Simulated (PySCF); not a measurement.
Gas-phase reaction: 2 TiCl4 + N2H2 + H2 ⇌ 2 TiCl3NH2 + 2 Cl

Energies from PySCF, thermal terms from the rigid-rotor harmonic-oscillator model, ideal gas at 1 bar. † marks an energy on the PBE0/def2-TZVP geometry and frequencies. Open shells (unrestricted): Cl (multiplicity 2, electronic degeneracy 6); the rest are closed-shell singlets. Spin-orbit splitting is ignored; it lowers the true energy and changes the entropy of Cl. B3LYP is the form with VWN-RPA correlation. TiCl3NH2: computed as isolated molecules; such fragments, hydroxides, amides, oligomers or adducts are transient or little studied in the gas. The harmonic model lacks anharmonicity and excited electronic states, which grow with temperature; levels with a mode under 35 cm⁻¹ are left out. Soft modes under 120 cm⁻¹ make the harmonic entropy rough for TiCl4, TiCl3NH2.

ΔH° and ΔS° at 298 K: B3LYP/def2-TZVP† 248 kJ, 63 J/K; BLYP/def2-TZVP† 277 kJ, 63 J/K; HF/def2-TZVP† 89 kJ, 63 J/K; PBE0/def2-QZVP† 247 kJ, 63 J/K; PBE0/def2-SVP† 236 kJ, 63 J/K.

Q: With the heat capacities included, give log10 K (1 bar) at 600, 1000, 1200, 1800, 2500 K from B3LYP/def2-TZVP†, BLYP/def2-TZVP†, HF/def2-TZVP†, PBE0/def2-QZVP†, PBE0/def2-SVP†.

A: 
| T (K) | B3LYP/def2-TZVP† | BLYP/def2-TZVP† | HF/def2-TZVP† | PBE0/def2-QZVP† | PBE0/def2-SVP† |
|---|---|---|---|---|---|
| 600 | -18.1 | -20.7 | -4.3 | -18.0 | -17.1 |
| 1000 | -9.2 | -10.7 | -0.9 | -9.2 | -8.6 |
| 1200 | -6.9 | -8.2 | 0.0 | -6.9 | -6.4 |
| 1800 | -3.1 | -3.9 | 1.6 | -3.0 | -2.7 |
| 2500 | -0.8 | -1.4 | 2.5 | -0.8 | -0.5 |
